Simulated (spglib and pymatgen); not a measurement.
```cif
data_CuPd
_chemical_formula_sum 'Cu1 Pd1'
_space_group_name_H-M_alt 'Pm-3m'
_space_group_IT_number 221
_space_group_name_Hall '-P 4 2 3'
_cell_length_a 2.98042
_cell_length_b 2.98042
_cell_length_c 2.98042
_cell_angle_alpha 90.000
_cell_angle_beta 90.000
_cell_angle_gamma 90.000
loop_
_atom_site_label
_atom_site_type_symbol
_atom_site_symmetry_multiplicity
_atom_site_Wyckoff_symbol
_atom_site_fract_x
_atom_site_fract_y
_atom_site_fract_z
_atom_site_occupancy
Cu1 Cu 1 a 0.00000 0.00000 0.00000 1
Pd1 Pd 1 b 0.50000 0.50000 0.50000 1
```

### Question
How many optical modes are there at Γ, of which symmetry, and which show in IR and Raman spectra?

### Answer
Point group m-3m, 2 atoms in the primitive cell, 6 modes. Γ = 2T1u. Acoustic: T1u. IR active: T1u. Raman active: none. Silent: none. (Labels as in phonopy's character tables, standard setting.)

Structure: Materials Project mp-1018029, relaxed with DFT. (spglib and pymatgen; tolerance 0.01 Å.)
